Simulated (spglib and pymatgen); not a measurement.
Space group P2₁/c (No. 14); a = 7.7550 Å, b = 12.5386 Å, c = 10.1325 Å, α = γ = 90.00°, β = 127.61°

```tsv
atom	site	symmetry	x	y	z
K	4e	1	0.3407	0.4102	0.1075
K	4e	1	0.8634	0.3110	0.0782
K	4e	1	0.3804	0.1255	0.0266
Ga	4e	1	0.0641	0.0601	0.1636
S	4e	1	0.1553	0.8932	0.1213
S	4e	1	0.3450	0.1762	0.3105
S	4e	1	0.1261	0.5463	0.2369
```

**Question.** Decompose the zone-centre vibrations into irreducible representations and say which are IR or Raman active.

**Answer.** Point group 2/m, 28 atoms in the primitive cell, 84 modes. Γ = 21Ag + 21Bg + 21Au + 21Bu. Acoustic: Au + 2Bu. IR active: 20Au + 19Bu. Raman active: 21Ag + 21Bg. Silent: none. (Labels as in phonopy's character tables, standard setting.)

**Question.** State what symmetry allows for the dielectric, piezoelectric and elastic tensors.

**Answer.** 
```
Item                                                                                                        Result
------------------------  ----------------------------------------------------------------------------------------
Point group                                                                                                    2/m
Centre of inversion                                                                                            yes
Chiral (Sohncke) group                                                                                          no
Spontaneous polarisation                                                                                 forbidden
Dielectric tensor                                                       4 independent; non-zero ε11, ε22, ε33, ε13
Piezoelectric tensor                                                                                      all zero
Elastic tensor            13 independent; non-zero C11, C12, C13, C15, C22, C23, C25, C33, C35, C44, C46, C55, C66
```

(Cartesian frame: b along y, a along x; Voigt indices.)

Coordinates from mp-541686 of the Materials Project (computed, not measured). Worked out with spglib and pymatgen to 0.01 Å.
